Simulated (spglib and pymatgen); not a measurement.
```cif
data_H18Dy6
_chemical_formula_sum 'Dy6 H18'
_space_group_name_H-M_alt 'P-3c1'
_space_group_IT_number 165
_space_group_name_Hall '-P 3 2"c'
_cell_length_a 6.31075
_cell_length_b 6.31075
_cell_length_c 6.58243
_cell_angle_alpha 90.000
_cell_angle_beta 90.000
_cell_angle_gamma 120.000
loop_
_atom_site_label
_atom_site_type_symbol
_atom_site_symmetry_multiplicity
_atom_site_Wyckoff_symbol
_atom_site_fract_x
_atom_site_fract_y
_atom_site_fract_z
_atom_site_occupancy
Dy1 Dy 6 f 0.33709 0.33709 0.25000 1
H1 H 12 g 0.35168 0.03119 0.09062 1
H2 H 2 a 0.00000 0.00000 0.25000 1
H3 H 4 d 0.33333 0.66667 0.18746 1
```

### Question
Compute the powder pattern for Cu Kα radiation (λ = 1.54184 Å).

### Answer
Simulated powder pattern, Cu Kα, λ = 1.54184 Å (kinematic, ideal powder, no thermal factors, no anomalous dispersion; the 30 strongest lines at most, above 1 %, up to 2θ = 90°):

| 2θ (°) | I/Imax (%) | hkl |
|---|---|---|
| 27.09 | 33 | (0002) |
| 28.28 | 22 | (1 1 -2 0) |
| 31.44 | 100 | (1 1 -2 1) |
| 39.57 | 18 | (1 1 -2 2) |
| 50.07 | 20 | (3 0 -3 0) |
| 50.68 | 28 | (1 1 -2 3) |
| 55.87 | 4.5 | (0004) |
| 57.85 | 24 | (3 0 -3 2)+(0 3 -3 2) |
| 58.50 | 2.9 | (2 2 -4 0) |
| 60.33 | 16 | (2 2 -4 1) |
| 63.79 | 4.4 | (1 1 -2 4) |
| 65.62 | 4.0 | (2 2 -4 2) |
| 74.00 | 8.9 | (2 2 -4 3) |
| 78.29 | 10 | (0 3 -3 4)+(3 0 -3 4) |
| 78.77 | 7.5 | (1 1 -2 5) |
| 80.54 | 2.3 | (4 1 -5 0) |
| 82.13 | 13 | (1 4 -5 1)+(4 1 -5 1) |
| 85.21 | 2.0 | (2 2 -4 4) |
| 86.87 | 3.9 | (4 1 -5 2)+(1 4 -5 2) |
| 89.29 | 1.3 | (0006) |

Coordinates from mp-1191571 of the Materials Project (computed, not measured). (spglib and pymatgen; tolerance 0.01 Å.)
